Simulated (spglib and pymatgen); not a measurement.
```
CELL_PARAMETERS angstrom
      6.51217     0.00000     0.00000
      0.00000     3.92391     0.00000
      0.00000     0.00000     7.24547
ATOMIC_POSITIONS crystal
  Zr 0.50784 0.25000 0.69528
  Zr 0.49216 0.75000 0.30472
  Zr 0.99216 0.75000 0.19528
  Zr 0.00784 0.25000 0.80472
  Si 0.28110 0.25000 0.09870
  Si 0.71890 0.75000 0.90130
  Si 0.21890 0.75000 0.59870
  Si 0.78110 0.25000 0.40130
  Cu 0.82682 0.75000 0.57748
  Cu 0.17318 0.25000 0.42252
  Cu 0.67318 0.25000 0.07748
  Cu 0.32682 0.75000 0.92252
```

**Question.** Determine the space group and list the independent atoms.

**Answer.** Orthorhombic, point group mmm, Pearson symbol oP12; the primitive cell holds 12 atoms. Sites, in one of the equivalent choices of origin:

Space group Pnma (No. 62); a = 6.5122 Å, b = 3.9239 Å, c = 7.2455 Å, α = β = γ = 90.00°

```tsv
atom	site	symmetry	x	y	z
Zr	4c	.m.	0.0078	0.2500	0.8047
Si	4c	.m.	0.2811	0.2500	0.0987
Cu	4c	.m.	0.1732	0.2500	0.4225
```

Coordinates from mp-22522 of the Materials Project (computed, not measured). Analysis: spglib and pymatgen, 0.01 Å.
